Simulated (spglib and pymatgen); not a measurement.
**Ti3WC4 structure problem**

This cell was written in a non-standard basis with a shifted origin.

```cif
data_C4Ti3W
_chemical_formula_sum 'C4 Ti3 W1'
_space_group_name_H-M_alt 'P 1'
_space_group_IT_number 1
_cell_length_a 10.21273
_cell_length_b 3.06921
_cell_length_c 3.06921
_cell_angle_alpha 120.000
_cell_angle_beta 81.358
_cell_angle_gamma 90.000
loop_
_space_group_symop_operation_xyz
  'x, y, z'
loop_
_atom_site_label
_atom_site_type_symbol
_atom_site_fract_x
_atom_site_fract_y
_atom_site_fract_z
_atom_site_occupancy
C1 C 0.04573 0.44068 0.46862 1
C2 C 0.54663 0.94038 0.46802 1
C3 C 0.79589 0.19063 0.96851 1
C4 C 0.29679 0.69033 0.96791 1
Ti1 Ti 0.91947 0.81610 0.21946 1
Ti2 Ti 0.67126 0.56550 0.71826 1
Ti3 Ti 0.42305 0.31491 0.21707 1
W1 W 0.17126 0.06550 0.71826 1
```

Find the space group, the conventional cell and the occupied Wyckoff positions.

Trigonal, point group -3m, Pearson symbol hR8; the primitive cell holds 8 atoms. Sites, in one of the equivalent choices of origin:

Space group R-3m, hexagonal axes (No. 166); a = 3.0692 Å, b = 3.0692 Å, c = 30.1735 Å, α = 90.00°, β = 90.00°, γ = 120.00°

| atom | site | symmetry | x | y | z |
|---|---|---|---|---|---|
| Ti | 6c | 3m | 0.0000 | 0.0000 | 0.2494 |
| Ti | 3b | -3m | 0.0000 | 0.0000 | 0.5000 |
| W | 3a | -3m | 0.0000 | 0.0000 | 0.0000 |
| C | 6c | 3m | 0.0000 | 0.0000 | 0.1251 |
| C | 6c | 3m | 0.0000 | 0.0000 | 0.3752 |

Coordinates from mp-1217115 of the Materials Project (computed, not measured). (spglib and pymatgen; tolerance 0.01 Å.)
